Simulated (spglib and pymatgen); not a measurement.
Simulated powder pattern, Fe Kα, λ = 1.93735 Å (kinematic, ideal powder, no thermal factors, no anomalous dispersion; the 14 strongest lines at most, above 1 %, up to 2θ = 90°):

```json
[
 {"2θ (°)": "33.70", "I/Imax (%)": "8.1"},
 {"2θ (°)": "37.05", "I/Imax (%)": "100"},
 {"2θ (°)": "39.26", "I/Imax (%)": "66"},
 {"2θ (°)": "41.80", "I/Imax (%)": "83"},
 {"2θ (°)": "42.23", "I/Imax (%)": "28"},
 {"2θ (°)": "48.78", "I/Imax (%)": "53"},
 {"2θ (°)": "53.04", "I/Imax (%)": "8.8"},
 {"2θ (°)": "60.93", "I/Imax (%)": "18"},
 {"2θ (°)": "63.69", "I/Imax (%)": "16"},
 {"2θ (°)": "66.77", "I/Imax (%)": "29"},
 {"2θ (°)": "71.76", "I/Imax (%)": "34"},
 {"2θ (°)": "75.21", "I/Imax (%)": "8.1"},
 {"2θ (°)": "76.03", "I/Imax (%)": "23"},
 {"2θ (°)": "79.41", "I/Imax (%)": "8.0"}
]
```

Q: To which candidate does the pattern belong?
A) Ca5Sn3H, I4/mcm (No. 140), a = b = 8.1861 Å, c = 14.9273 Å, α = β = γ = 90.00°
B) Ca4Mg3H14, P-62m (No. 189), a = b = 6.2395 Å, c = 6.8603 Å, α = β = 90.00°, γ = 120.00°
C) Ca5Ge3H, I4/mcm (No. 140), a = b = 7.7047 Å, c = 14.5506 Å, α = β = γ = 90.00°
D) Ca7H12Cl2, P-6 (No. 174), a = b = 9.3152 Å, c = 3.6719 Å, α = β = 90.00°, γ = 120.00°

A: D, Ca7H12Cl2, P-6 (No. 174), a = b = 9.3152 Å, c = 3.6719 Å, α = β = 90.00°, γ = 120.00°

Other candidates: Ca5Sn3H, DFT-relaxed, Materials Project mp-1106280; Ca5Ge3H, DFT-relaxed, Materials Project mp-643912; Ca4Mg3H14, DFT-relaxed, Materials Project mp-643070.

Structure: Materials Project mp-984055, relaxed with DFT. By spglib and pymatgen, symprec 0.01 Å.
